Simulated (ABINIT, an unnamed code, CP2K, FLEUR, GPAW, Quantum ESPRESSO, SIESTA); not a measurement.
# Hf2Al3Au (P1, 6 atoms in the cell) computed with different codes at matched settings

Self-consistent single point.

```
Hf2Al3Au
1.0
    2.64712     1.52832     4.24390
   -2.64712     1.52832     4.24390
    0.00000    -3.05663     4.24390
Hf Al Au
2 3 1
Direct
  0.36873   0.38882   0.36780
  0.61972   0.61777   0.63432
  0.46640   0.01534   0.00743
  0.01212   0.49087   0.00192
  0.02044   0.97366   0.51796
  0.01258   0.01354   0.97057
```

All programs got the same cell, k-point mesh and kind of occupations (in the unnamed code's words: kpoints.mp_grid.grid = 4 4 4; scf.occupations.method = gaussian; scf.occupations.width = 0.2 eV); potentials, basis and cutoffs are each program's usual ones.

```json
[
 {"code": "FLEUR", "model": "PBEsol, all-electron FLAPW (FLEUR), scalar-relativistic valence", "pressure (GPa)": "–", "largest force (eV/Å)": "2.439", "k-points": "36", "cutoff": "Kmax 3.8 1/bohr"},
 {"code": "CP2K", "model": "PBEsol, GPW, DZVP-MOLOPT-SR-GTH basis, GTH-PBE potentials (GTH_POTENTIALS)", "pressure (GPa)": "3.06", "largest force (eV/Å)": "2.447", "k-points": "36", "cutoff": "grid 500 Ry"},
 {"code": "GPAW", "model": "PBEsol, GPAW PAW datasets PBEsol (made by gpaw-setup)", "pressure (GPa)": "1.55", "largest force (eV/Å)": "2.409", "k-points": "36", "cutoff": "550 eV"},
 {"code": "Quantum ESPRESSO", "model": "PBEsol, GBRV 1.5 ultrasoft (PBESOL) pseudopotentials", "pressure (GPa)": "0.54", "largest force (eV/Å)": "2.359", "k-points": "36", "cutoff": "40 Ry"},
 {"code": "SIESTA", "model": "GGA PBEsol, numerical atomic orbitals TZP, PseudoDojo PBEsol standard norm-conserving potentials (rewritten from UPF to PSML)", "pressure (GPa)": "0.61", "largest force (eV/Å)": "2.506", "k-points": "44", "cutoff": "grid 350 Ry"},
 {"code": "ABINIT", "model": "PBEsol, norm-conserving pseudopotentials (PseudoDojo nc-sr-04 PBEsol standard)", "pressure (GPa)": "0.98", "largest force (eV/Å)": "2.380", "k-points": "36", "cutoff": "76 Ry"},
 {"code": "unnamed code", "model": "PBEsol, PAW files made with PBE", "pressure (GPa)": "0.88", "largest force (eV/Å)": "2.362", "k-points": "36", "cutoff": "420 eV"}
]
```

Size of the force on each atom (eV/Å): Sizes of forces hide their directions.

| code | Hf1 | Hf2 | Al3 | Al4 | Al5 | Au6 |
|---|---|---|---|---|---|---|
| FLEUR | 0.519 | 0.615 | 2.439 | 1.334 | 1.484 | 1.444 |
| CP2K | 0.546 | 0.650 | 2.447 | 1.325 | 1.512 | 1.535 |
| GPAW | 0.526 | 0.621 | 2.409 | 1.313 | 1.471 | 1.462 |
| Quantum ESPRESSO | 0.519 | 0.604 | 2.359 | 1.290 | 1.436 | 1.412 |
| SIESTA | 0.509 | 0.600 | 2.506 | 1.370 | 1.494 | 1.479 |
| ABINIT | 0.521 | 0.610 | 2.380 | 1.304 | 1.444 | 1.423 |
| unnamed code | 0.516 | 0.607 | 2.362 | 1.293 | 1.431 | 1.419 |

A dash marks a value that a program does not give, or that is left out as unsure.

The spread over the programs that give each value: pressure within 2.52 GPa; largest force within 0.147 eV/Å.

The starting cell comes from a database of computed structures (which also holds hypothetical and non-ambient phases and stackings), without a prior relaxation at this level. Its atoms were displaced at random from the sites of space group no. 166. On the unnamed code's run: Spin-orbit coupling is off. In the base run, forces exceed 1 eV/Å.

Why do the programs differ, and what cannot be compared?

Differences of this kind can come from the potentials, where these differ, and from what each basis and cutoff leave unconverged. The valence holds different numbers of electrons (FLEUR 78, CP2K 44, GPAW 44, Quantum ESPRESSO 44, SIESTA 52, ABINIT 52, the unnamed code 80). The zero of total energies and Fermi levels follows the potentials and each program's conventions, so they are not compared here. CP2K and SIESTA use small atom-centred bases, whose incompleteness enters pressures, forces and empty levels differently from a plane-wave cutoff. FLEUR treats all electrons, but the usual bases taken here (sphere radii, linearisation, local orbitals, empty states) were not tested for convergence, so the values are no reference for the others. The unnamed code's pressure is given at a fixed set of plane waves, as the other plane-wave codes print theirs; with its correction for the finite basis it is 0.92 GPa. The programs reduce the same mesh by symmetry to different extents, which changes the work and not the result. In the pressure, CP2K (by 2.13) lies more than 1 GPa from the median of the plane-wave programs. In the force vectors, CP2K (by 0.115) and SIESTA (by 0.134) lie more than 0.08 eV/Å from the median of the plane-wave programs.

Keys are those of the unnamed code.
